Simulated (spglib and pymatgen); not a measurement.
**CuSe in P6₃/mmc**

Space group P6₃/mmc (No. 194); a = b = 4.021 Å, c = 17.485 Å, α = β = 90.00°, γ = 120.00°

```json
[
 {"atom": "Cu", "site": "2d", "symmetry": "-6m2", "x": "0.6667", "y": "0.3333", "z": "0.2500"},
 {"atom": "Cu", "site": "4f", "symmetry": "3m.", "x": "0.3333", "y": "0.6667", "z": "0.1077"},
 {"atom": "Se", "site": "2c", "symmetry": "-6m2", "x": "0.3333", "y": "0.6667", "z": "0.2500"},
 {"atom": "Se", "site": "4e", "symmetry": "3m.", "x": "0.0000", "y": "0.0000", "z": "0.0695"}
]
```

In the conventional cell, repeated periodically, the Cu atom at (0.6667, 0.3333, 0.2500) of the first cell is removed; no atom relaxes.

Task: Give the symmetry of the changed crystal and its independent sites.

Result: Hexagonal, point group -6m2 (order 12, from 24), Pearson symbol hP11. Geometry alone; nothing is said of energy. Sites in one of the equivalent settings:

Space group P-6m2 (No. 187); a = 4.0208 Å, b = 4.0208 Å, c = 17.4846 Å, α = 90.00°, β = 90.00°, γ = 120.00°

| atom | site | symmetry | x | y | z |
|---|---|---|---|---|---|
| Cu | 1d | -6m2 | 0.3333 | 0.6667 | 0.5000 |
| Cu | 2i | 3m. | 0.6667 | 0.3333 | 0.3577 |
| Cu | 2h | 3m. | 0.3333 | 0.6667 | 0.1423 |
| Se | 1f | -6m2 | 0.6667 | 0.3333 | 0.5000 |
| Se | 1c | -6m2 | 0.3333 | 0.6667 | 0.0000 |
| Se | 2g | 3m. | 0.0000 | 0.0000 | 0.3195 |
| Se | 2g | 3m. | 0.0000 | 0.0000 | 0.1805 |

Structure: Materials Project mp-488, relaxed with DFT. (spglib and pymatgen; tolerance 0.01 Å.)
